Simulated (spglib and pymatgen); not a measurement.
**ZnPt(CN)4 structure problem**

Space group P4₂/mcm (No. 132); a = b = 5.4900 Å, c = 13.3593 Å, α = β = γ = 90.00°

```json
[
 {"atom": "Zn", "site": "2d", "symmetry": "-42m", "x": "0.5000", "y": "0.5000", "z": "0.2500"},
 {"atom": "Pt", "site": "2a", "symmetry": "m.mm", "x": "0.0000", "y": "0.0000", "z": "0.0000"},
 {"atom": "C", "site": "8o", "symmetry": "..m", "x": "0.1858", "y": "0.1858", "z": "0.1020"},
 {"atom": "N", "site": "8o", "symmetry": "..m", "x": "0.2991", "y": "0.2991", "z": "0.1597"}
]
```

Q: Compute the powder pattern for Mo Kα radiation (λ = 0.71073 Å).

A: Simulated powder pattern, Mo Kα, λ = 0.71073 Å (kinematic, ideal powder, no thermal factors, no anomalous dispersion; the 30 strongest lines at most, above 1 %, up to 2θ = 45°):

| 2θ (°) | d (Å) | I/Imax (%) | hkl |
|---|---|---|---|
| 6.10 | 6.680 | 10 | (002) |
| 7.42 | 5.490 | 17 | (100) |
| 9.61 | 4.241 | 100 | (102) |
| 10.50 | 3.882 | 41 | (110) |
| 12.16 | 3.356 | 11 | (112) |
| 12.22 | 3.340 | 6.4 | (004) |
| 14.31 | 2.853 | 7.1 | (104) |
| 14.88 | 2.745 | 8.2 | (200) |
| 16.09 | 2.539 | 6.6 | (202) |
| 16.14 | 2.532 | 24 | (114) |
| 16.64 | 2.455 | 5.3 | (210) |
| 17.74 | 2.304 | 38 | (212) |
| 19.29 | 2.121 | 23 | (204) |
| 19.83 | 2.063 | 12 | (106) |
| 20.70 | 1.978 | 6.0 | (214) |
| 21.10 | 1.941 | 9.0 | (220) |
| 23.23 | 1.765 | 8.1 | (302) |
| 23.62 | 1.736 | 7.8 | (310) |
| 24.45 | 1.678 | 6.5 | (224) |
| 24.89 | 1.649 | 18 | (216) |
| 26.68 | 1.540 | 15 | (314) |
| 26.79 | 1.534 | 6.5 | (118) |
| 27.70 | 1.485 | 13 | (322) |
| 28.85 | 1.427 | 5.0 | (208) |
| 29.12 | 1.414 | 7.2 | (306) |
| 31.58 | 1.306 | 7.9 | (412) |
| 32.85 | 1.257 | 5.1 | (326) |
| 34.35 | 1.204 | 5.8 | (318) |
| 35.93 | 1.152 | 5.4 | (424) |
| 38.29 | 1.083 | 6.5 | (432)+(502) |

The structure is the DFT-relaxed one (GGA, GGA+U or r2SCAN) of Materials Project entry mp-1189491. By spglib and pymatgen, symprec 0.01 Å.
